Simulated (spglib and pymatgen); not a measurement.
# K₃CrH₆O₆ structure problem

Space group R-3c, hexagonal axes (No. 167); a = 10.900 Å, b = 10.900 Å, c = 11.302 Å, α = 90.00°, β = 90.00°, γ = 120.00°

| atom | site | symmetry | x | y | z |
|---|---|---|---|---|---|
| K | 18e | .2 | 0.3809 | 0.3809 | 0.2500 |
| Cr | 6b | -3. | 0.0000 | 0.0000 | 0.0000 |
| H | 36f | 1 | 0.1526 | 0.0952 | 0.1773 |
| O | 36f | 1 | 0.1571 | 0.1479 | 0.1063 |

Primitive lattice vectors (Å):
```
 5.4501   3.1466   3.7674
-5.4501   3.1466   3.7674
 0.0000  -6.2932   3.7674
```

Give the reciprocal lattice vectors (with 2π) and the volume of the Brillouin zone.

rows in 1/Å:
```
 0.5764   0.3328   0.5559
-0.5764   0.3328   0.5559
 0.0000  -0.6656   0.5559
```

Zone volume 0.6399 Å⁻³.

How many irreducible k-points remain of a Γ-centred 4×4×4 mesh, with time reversal?

13 of 64.

Structure: Materials Project mp-504994, relaxed with DFT. Worked out with spglib and pymatgen to 0.01 Å.
